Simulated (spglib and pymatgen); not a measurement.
Space group Ama2 (No. 40); a = 10.999 Å, b = 7.947 Å, c = 11.925 Å, α = β = γ = 90.00°

```json
[
 {"atom": "K", "site": "4b", "symmetry": "m..", "x": "0.2500", "y": "0.0536", "z": "0.2882"},
 {"atom": "K", "site": "4a", "symmetry": "..2", "x": "0.0000", "y": "0.0000", "z": "0.9449"},
 {"atom": "K", "site": "4a", "symmetry": "..2", "x": "0.0000", "y": "0.0000", "z": "0.5011"},
 {"atom": "K", "site": "4b", "symmetry": "m..", "x": "0.2500", "y": "0.2235", "z": "0.9958"},
 {"atom": "Sr", "site": "4b", "symmetry": "m..", "x": "0.2500", "y": "0.4902", "z": "0.2348"},
 {"atom": "Si", "site": "8c", "symmetry": "1", "x": "0.5311", "y": "0.1943", "z": "0.2143"},
 {"atom": "Si", "site": "4b", "symmetry": "m..", "x": "0.7500", "y": "0.2245", "z": "0.0358"},
 {"atom": "O", "site": "8c", "symmetry": "1", "x": "0.6289", "y": "0.1623", "z": "0.1087"},
 {"atom": "O", "site": "8c", "symmetry": "1", "x": "0.1028", "y": "0.2136", "z": "0.8135"},
 {"atom": "O", "site": "8c", "symmetry": "1", "x": "0.0905", "y": "0.2801", "z": "0.1670"},
 {"atom": "O", "site": "4a", "symmetry": "..2", "x": "0.0000", "y": "0.0000", "z": "0.2598"},
 {"atom": "O", "site": "4b", "symmetry": "m..", "x": "0.2500", "y": "0.0736", "z": "0.5253"},
 {"atom": "O", "site": "4b", "symmetry": "m..", "x": "0.2500", "y": "0.3780", "z": "0.4209"}
]
```

### Question
Which reflections appear in the electron diffraction pattern down [011]?

### Answer
one of each Friedel pair, out to 0.39 1/Å (kinematic intensities, thin crystal, no double diffraction; above 0.5 % of the strongest):

```csv
hkl,g (1/Å),d (Å),I (%)
0 1 -1,0.151,6.613,0.8
1 1 -1,0.176,5.668,0.9
1 -1 1,0.176,5.668,0.9
200,0.182,5.500,3.9
2 1 -1,0.236,4.228,6.8
2 -1 1,0.236,4.228,6.8
0 2 -2,0.302,3.307,13
3 1 -1,0.312,3.207,6.8
3 -1 1,0.312,3.207,6.8
1 2 -2,0.316,3.167,2.5
1 -2 2,0.316,3.167,2.5
2 2 -2,0.353,2.834,97
2 -2 2,0.353,2.834,97
400,0.364,2.750,100
4 1 -1,0.394,2.539,0.8
4 -1 1,0.394,2.539,0.8
```

Structure: Materials Project mp-560535, relaxed with DFT. Analysis: spglib and pymatgen, 0.01 Å.
